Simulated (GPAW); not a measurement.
Band structure of CaPt5 (P1, 6 atoms in the cell).

```yaml
crystal:
  lattice:
    - [5.35566, 0.00000, 0.00000]
    - [-2.67783, 4.63814, 0.00000]
    - [0.00000, 0.00000, 4.39443]
  atoms:
    - { symbol: Ca, position: [0.00031, 0.00096, 0.01205] }
    - { symbol: Pt, position: [0.33242, 0.68951, 0.03193] }
    - { symbol: Pt, position: [0.67420, 0.33655, 0.94939] }
    - { symbol: Pt, position: [0.50294, 0.99927, 0.49920] }
    - { symbol: Pt, position: [0.49092, 0.50172, 0.51942] }
    - { symbol: Pt, position: [0.99922, 0.47200, 0.48802] }
```

Level of theory: LDA (Perdew-Wang 92), GPAW PAW datasets LDA (gpaw-data 1.0.1) (plane waves; GPAW).

Settings: mode = pw; ecut = 550 eV; xc = LDA; kpts = 4 4 4; mesh shift (steps) = 0 0 0; occupations.name = methfessel-paxton; occupations.width = 0.1 eV; occupations.order = 0; nbands = -14; convergence.forces = 0.001 eV/Å; symmetry.symmorphic = false; symmetry.tolerance = 0.0005; maxiter = 150; bandpath_npoints = 40.

The starting cell comes from a database of computed structures (which also holds hypothetical and non-ambient phases and stackings), without a prior relaxation at this level. Its atoms were displaced at random from the sites of space group no. 191. Spin-orbit coupling is off. Spin polarisation is off.

Levels in eV from the Fermi level, bands 42 to 49:
```tsv
point	42	43	44	45	46	47	48	49
Γ	-0.77	0.53	0.61	0.72	0.87	1.78	2.81	2.93
M	-1.10	-0.95	-0.79	-0.62	0.64	1.18	2.48	3.20
K	-1.32	-0.87	-0.78	-0.58	-0.10	0.59	3.29	3.74
A	-0.49	-0.30	0.42	0.68	0.82	1.19	1.35	1.43
L	-1.04	-0.61	-0.59	-0.41	0.14	0.81	0.97	2.63
H	-1.08	-0.85	-0.56	-0.23	-0.11	0.69	0.91	1.58
```

Bands cross the Fermi level along this path, so the cell is metallic at this level.
